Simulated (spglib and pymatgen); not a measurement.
Fe₁₃Ge₃: cubic, a = 5.7652 Å, b = 5.7652 Å, c = 5.7652 Å, α = 90.00°, β = 90.00°, γ = 90.00°.

Q: Give the spacings of the planes (-1 3 1) and (012) and the angle between them.

A: d(-1 3 1) = 1.738 Å, d(012) = 2.578 Å, angle between normals 47.6°; both lie in the zone [5 2 -1].

Q: Give the spacings of the planes (3 2 -2) and (-1 2 -1) and the angle between them.

A: d(3 2 -2) = 1.398 Å, d(-1 2 -1) = 2.354 Å, angle between normals 72.7°; both lie in the zone [258].

Q: Give the spacings of the planes (320) and (012) and the angle between them.

A: d(320) = 1.599 Å, d(012) = 2.578 Å, angle between normals 75.6°; both lie in the zone [4 -6 3].

Coordinates from mp-601833 of the Materials Project (computed, not measured). Worked out with spglib and pymatgen to 0.01 Å.
